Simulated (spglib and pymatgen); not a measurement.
TiB in Pnma

Space group Pnma (No. 62); a = 6.106 Å, b = 3.050 Å, c = 4.559 Å, α = 90.00°, β = 90.00°, γ = 90.00°

| atom | site | symmetry | x | y | z |
|---|---|---|---|---|---|
| Ti | 4c | .m. | 0.1775 | 0.2500 | 0.1222 |
| B | 4c | .m. | 0.0300 | 0.2500 | 0.5996 |

In the conventional cell, repeated periodically, the B atom at (0.0300, 0.2500, 0.5996) of the first cell is replaced by Sc; no atom relaxes.

Q: Which space group has the crystal after this change?

A: Monoclinic, point group m (order 2, from 8), Pearson symbol mP8. (No energy is implied.) Sites in one of the equivalent settings:

Space group Pm (No. 6); a = 4.5589 Å, b = 3.0503 Å, c = 6.1064 Å, α = β = γ = 90.00°

```
atom  site  symmetry       x       y       z
----  ----  --------  ------  ------  ------
Ti      1b         m  0.3778  0.5000  0.6775
Ti      1a         m  0.6222  0.0000  0.3225
Ti      1a         m  0.8778  0.0000  0.8225
Ti      1b         m  0.1222  0.5000  0.1775
B       1b         m  0.9004  0.5000  0.5300
B       1a         m  0.0996  0.0000  0.4700
B       1a         m  0.4004  0.0000  0.9700
Sc      1b         m  0.5996  0.5000  0.0300
```

Coordinates from mp-7857 of the Materials Project (computed, not measured). By spglib and pymatgen, symprec 0.01 Å.
